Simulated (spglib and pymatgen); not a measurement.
Cs$_{3}$VSe$_{4}$ in I-43m

Space group I-43m (No. 217); a = b = c = 8.6077 Å, α = β = γ = 90.00°

```tsv
atom	site	symmetry	x	y	z
Cs	6b	-42.m	0.0000	0.0000	0.5000
V	2a	-43m	0.0000	0.0000	0.0000
Se	8c	.3m	0.3465	0.3465	0.3465
```

Problem. Generate every atomic position in the conventional cell.

Solution. 16 atoms, in fractional coordinates:

```tsv
atom	x	y	z
Cs	0.0000	0.0000	0.5000
Cs	0.0000	0.5000	0.0000
Cs	0.0000	0.5000	0.5000
Cs	0.5000	0.0000	0.0000
Cs	0.5000	0.0000	0.5000
Cs	0.5000	0.5000	0.0000
V	0.0000	0.0000	0.0000
V	0.5000	0.5000	0.5000
Se	0.1535	0.1535	0.8465
Se	0.1535	0.8465	0.1535
Se	0.3465	0.3465	0.3465
Se	0.3465	0.6535	0.6535
Se	0.6535	0.3465	0.6535
Se	0.6535	0.6535	0.3465
Se	0.8465	0.1535	0.1535
Se	0.8465	0.8465	0.8465
```

Structure: Materials Project mp-1120763, relaxed with DFT. Analysis: spglib and pymatgen, 0.01 Å.
